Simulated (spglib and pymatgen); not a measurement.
## SmZnCuAs2: a form to analyse

```yaml
crystal:
  lattice:
    - [4.15743, 0.00000, 0.00000]
    - [-2.07872, 3.60044, 0.00000]
    - [0.00000, 0.00000, 6.79302]
  atoms:
    - { symbol: Sm, position: [0.33333, 0.66667, 0.98413] }
    - { symbol: Zn, position: [0.00000, 0.00000, 0.37418] }
    - { symbol: Cu, position: [0.66667, 0.33333, 0.64128] }
    - { symbol: As, position: [0.66667, 0.33333, 0.25730] }
    - { symbol: As, position: [0.00000, 0.00000, 0.74312] }
```

Give the reciprocal lattice vectors (with 2π) and the volume of the Brillouin zone.

rows in 1/Å:
```
1.5113  0.8726  0.0000
0.0000  1.7451  0.0000
0.0000  0.0000  0.9249
```

Zone volume 2.439 Å⁻³.

How many irreducible k-points remain of a Γ-centred 12×12×6 mesh, with time reversal?

100 of 864.

Which high-symmetry points and path would a band plot use?

Several could match; the one computed here: the path of Hinuma et al. (seekpath, lattice type hP2): Γ–M, M–K, K–Γ, Γ–A, A–L, L–H, H–A, L–M, H–K.

```csv
point,k1,k2,k3
Γ,0.0000,0.0000,0.0000
M,0.5000,0.0000,0.0000
K,0.3333,0.3333,0.0000
A,0.0000,0.0000,0.5000
L,0.5000,0.0000,0.5000
H,0.3333,0.3333,0.5000
```

Structure: Materials Project mp-1218982, relaxed with DFT. (spglib and pymatgen; tolerance 0.01 Å.)
